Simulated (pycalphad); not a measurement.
An equivalent pycalphad script:

```python
from pycalphad import Database, equilibrium, calculate, variables as v
import numpy as np
db = Database('COST507.tdb')
comps = ['SN', 'AL', 'VA']
phases = ['BCT_A5', 'FCC_A1', 'LIQUID']
eq = equilibrium(db, comps, phases, {v.X('AL'): 0.0283, v.T: np.arange(650, 299, -10), v.P: 101325, v.N: 1}, output=['HM', 'SM'])
```

Source of the numbers: pycalphad with the COST 507 light-alloy database (1999); pressure 1 atm. These are 1990s assessments: newer ones move some temperatures and phases. Phase fractions are per mole of atoms.

Results at three of the temperatures:

```
T = 550.00 K, P = 101325 Pa, N = 1 mol of atoms
G = -30939 J/mol, H = 14798 J/mol, S = 83.16 J/(mol K)  (SER reference)
chemical potentials (J/mol): Sn -31300, Al -18540
phase             fraction      x(Sn)      x(Al)
LIQUID              1.0000     0.9717     0.0283
```

```
T = 380.00 K, P = 101325 Pa, N = 1 mol of atoms
G = -19489 J/mol, H = 2295 J/mol, S = 57.33 J/(mol K)  (SER reference)
chemical potentials (J/mol): Sn -19736, Al -11009
phase             fraction      x(Sn)      x(Al)
BCT_A5              0.9732     0.9985     0.0015
FCC_A1              0.0268   7.87e-07     1.0000
```

```
T = 360.00 K, P = 101325 Pa, N = 1 mol of atoms
G = -18358 J/mol, H = 1719 J/mol, S = 55.77 J/(mol K)  (SER reference)
chemical potentials (J/mol): Sn -18592, Al -10336
phase             fraction      x(Sn)      x(Al)
BCT_A5              0.9726     0.9990    0.00097
FCC_A1              0.0274   3.22e-07     1.0000
```

Changes of the phase set, refined by bisection:

| T (K) | phases above | phases below |
|---|---|---|
| 532.1 | LIQUID | FCC_A1 + LIQUID |
| 502.4 | FCC_A1 + LIQUID | BCT_A5 + FCC_A1 |

FCC_A1 is fcc; BCT_A5 is bct (Sn).
